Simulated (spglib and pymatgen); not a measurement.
```cif
data_S16Zr42
_chemical_formula_sum 'Zr42 S16'
_space_group_name_H-M_alt 'I4/m'
_space_group_IT_number 87
_space_group_name_Hall '-I 4'
_cell_length_a 17.97594
_cell_length_b 17.97594
_cell_length_c 3.53729
_cell_angle_alpha 90.000
_cell_angle_beta 90.000
_cell_angle_gamma 90.000
loop_
_atom_site_label
_atom_site_type_symbol
_atom_site_symmetry_multiplicity
_atom_site_Wyckoff_symbol
_atom_site_fract_x
_atom_site_fract_y
_atom_site_fract_z
_atom_site_occupancy
Zr1 Zr 2 a 0.00000 0.00000 0.00000 1
Zr2 Zr 8 h 0.45210 0.08350 0.00000 1
Zr3 Zr 8 h 0.03370 0.27360 0.00000 1
Zr4 Zr 8 h 0.19150 0.39600 0.00000 1
Zr5 Zr 8 h 0.19970 0.19470 0.00000 1
Zr6 Zr 8 h 0.13550 0.04530 0.50000 1
S1 S 8 h 0.06720 0.13280 0.00000 1
S2 S 8 h 0.35380 0.20480 0.00000 1
```

Q: Which lines does a powder of this crystal give with Cu Kα radiation (λ = 1.54184 Å)?

A: Simulated powder pattern, Cu Kα, λ = 1.54184 Å (kinematic, ideal powder, no thermal factors, no anomalous dispersion; the 30 strongest lines at most, above 1 %, up to 2θ = 90°):

```csv
2θ (°),d (Å),I/Imax (%),hkl
27.55,3.238,6.1,(211)+(121)
28.96,3.083,15,(350)+(530)
31.00,2.885,20,(231)+(321)
31.48,2.842,19,(260)+(620)
32.60,2.747,25,(141)+(411)
35.31,2.542,47,(170)+(550)
35.61,2.521,100,(431)+(501)
37.03,2.428,62,(521)+(251)
38.13,2.360,25,(370)+(730)
39.74,2.268,8.7,(611)+(161)
41.05,2.199,12,(451)+(541)
41.42,2.180,18,(820)+(280)
43.30,2.090,8.2,(750)+(570)
44.76,2.025,8.6,(271)+(721)
45.11,2.010,8.1,(480)+(840)
51.68,1.769,22,(002)
52.40,1.746,5.7,(950)+(590)
60.70,1.526,6.2,(871)+(781)
61.67,1.504,7.5,(691)+(961)
61.78,1.502,5.6,(262)+(622)
62.62,1.484,11,(11 0 1)
63.56,1.464,28,(5 10 1)+(11 2 1)
64.15,1.452,16,(172)+(552)
66.00,1.415,9.4,(372)+(732)
68.18,1.375,6.1,(981)+(12 1 1)
68.29,1.373,8.0,(822)+(282)
77.03,1.238,5.9,(13 4 1)+(11 8 1)
85.39,1.137,6.1,(15 5 0)+(9 13 0)
85.56,1.135,6.9,(12 9 1)+(15 0 1)
86.96,1.120,7.8,(433)+(503)
```

Structure: Materials Project mp-1193856, relaxed with DFT. Analysis: spglib and pymatgen, 0.01 Å.
